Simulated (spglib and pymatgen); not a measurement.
CePrAl4: one structure

```yaml
crystal:
  lattice:
    - [0.00000, 4.00272, 4.00272]
    - [4.00272, 0.00000, 4.00272]
    - [4.00272, 4.00272, 0.00000]
  atoms:
    - { symbol: Ce, position: [0.25000, 0.25000, 0.25000] }
    - { symbol: Pr, position: [0.00000, 0.00000, 0.00000] }
    - { symbol: Al, position: [0.62461, 0.12617, 0.62461] }
    - { symbol: Al, position: [0.62461, 0.62461, 0.12617] }
    - { symbol: Al, position: [0.62461, 0.62461, 0.62461] }
    - { symbol: Al, position: [0.12617, 0.62461, 0.62461] }
```

Q: Write the same structure as an XYZ file.

A: 
```xyz
6
Lattice="0.0000 4.0027 4.0027 4.0027 0.0000 4.0027 4.0027 4.0027 0.0000" Properties=species:S:1:pos:R:3 pbc="T T T"
Ce     2.0014     2.0014     2.0014
Pr     0.0000     0.0000     0.0000
Al     3.0052     5.0003     3.0052
Al     3.0052     3.0052     5.0003
Al     5.0003     5.0003     5.0003
Al     5.0003     3.0052     3.0052
```

The structure is the DFT-relaxed one (GGA, GGA+U or r2SCAN) of Materials Project entry mp-1226498. By spglib and pymatgen, symprec 0.01 Å.
